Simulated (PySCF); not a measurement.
Gas-phase reaction: 6 C₃H₆ (cyclic) ⇌ C₆H₆ + 3 C₄H₁₀ (isobutane)

Energies from PySCF, thermal terms from the rigid-rotor harmonic-oscillator model, ideal gas at 1 bar. The comparison is the NASA 1993 polynomial table, which mixes measured and estimated data. † marks an energy on the PBE0/def2-TZVP geometry and frequencies. MP2 freezes the core. All species are closed-shell singlets. MP2 isn't extrapolated to the basis-set limit; its ΔH°(298 K) is -649.7 kJ in def2-SVP and -643.7 kJ in def2-TZVPP. The harmonic model lacks anharmonicity and excited electronic states, which grow with temperature; levels with a mode under 35 cm⁻¹ are left out. Internal rotation in C₄H₁₀ (isobutane) is treated as a harmonic vibration of one conformer, which makes the entropy rough.

ΔH° and ΔS° at 298 K: table -642 kJ, -269 J/K; BLYP/def2-TZVP† -613 kJ, -274 J/K; MP2/def2-SVP† -650 kJ, -274 J/K; MP2/def2-TZVPP† -644 kJ, -274 J/K.

With the heat capacities included, give log10 K at 600, 1000, 1400, 1800, 2500 K for each.


```tsv
T (K)	table	BLYP/def2-TZVP†	MP2/def2-SVP†	MP2/def2-TZVPP†
600	42.1	39.3	42.5	42.0
1000	20.2	18.3	20.2	19.9
1400	10.9	9.5	10.9	10.6
1800	5.7	4.7	5.8	5.6
2500	0.7	0.1	0.9	0.8
```
Ten kJ in ΔG° is worth 0.87 decades in K at 600 K and 0.21 at 2500 K. Holding ΔH° and ΔS° at their 298 K values would give -0.7 (table), -1.5 (BLYP/def2-TZVP†), -0.7 (MP2/def2-SVP†) at 2500 K.
